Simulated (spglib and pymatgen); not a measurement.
Total pair distribution g(r) of the ideal crystal, all pairs weighted alike, broadened by a Gaussian of σ = 0.08 Å:

```
r (Å) | g(r)
      1.6 |  0.00
      1.7 |  0.09
      1.8 | ###### 1.09
      1.9 | ############### 2.90
      2.0 | ######## 1.63
      2.1 | # 0.19
      2.2 |  0.00
      2.3 |  0.00
      2.4 |  0.00
      2.5 | # 0.19
      2.6 | ############ 2.27
      2.7 | ############################## 5.81
      2.8 | ################ 3.12
      2.9 | ## 0.35
      3.0 |  0.01
      3.1 |  0.03
      3.2 | ## 0.41
      3.3 | ###### 1.26
      3.4 | #### 0.80
      3.5 | # 0.11
      3.6 |  0.03
      3.7 | ## 0.43
      3.8 | ######### 1.65
      3.9 | ####### 1.33
      4.0 | # 0.23
      4.1 | # 0.15
      4.2 | ###### 1.25
      4.3 | ############ 2.32
      4.4 | ##### 0.91
      4.5 | # 0.25
      4.6 | ######### 1.80
      4.7 | #################### 3.90
      4.8 | ######### 1.78
      4.9 | # 0.17
      5.0 |  0.00
      5.1 |  0.00
      5.2 |  0.03
      5.3 | ### 0.51
      5.4 | ######### 1.72
      5.5 | ###### 1.22
      5.6 | ## 0.42
      5.7 | ####### 1.27
      5.8 | ####### 1.42
      5.9 | ### 0.58
      6.0 | ######## 1.64
```

Q: Which structure gives this pair distribution?
A) Fe(RhSe2)2, C2/m (No. 12), a = 12.5178 Å, b = 3.7397 Å, c = 6.4822 Å, α = γ = 90.00°, β = 120.58°
B) Sr3RhN3, P6₃/m (No. 176), a = b = 7.6895 Å, c = 5.3063 Å, α = β = 90.00°, γ = 120.00°
C) Fe3RhN, Pm-3m (No. 221), a = b = c = 3.8394 Å, α = β = γ = 90.00°

A: C, Fe3RhN, Pm-3m (No. 221), a = b = c = 3.8394 Å, α = β = γ = 90.00°

Other candidates: Sr3RhN3, DFT-relaxed, Materials Project mp-1245993; Fe(RhSe2)2, DFT-relaxed, Materials Project mp-1078162.

Coordinates from mp-580234 of the Materials Project (computed, not measured). (spglib and pymatgen; tolerance 0.01 Å.)
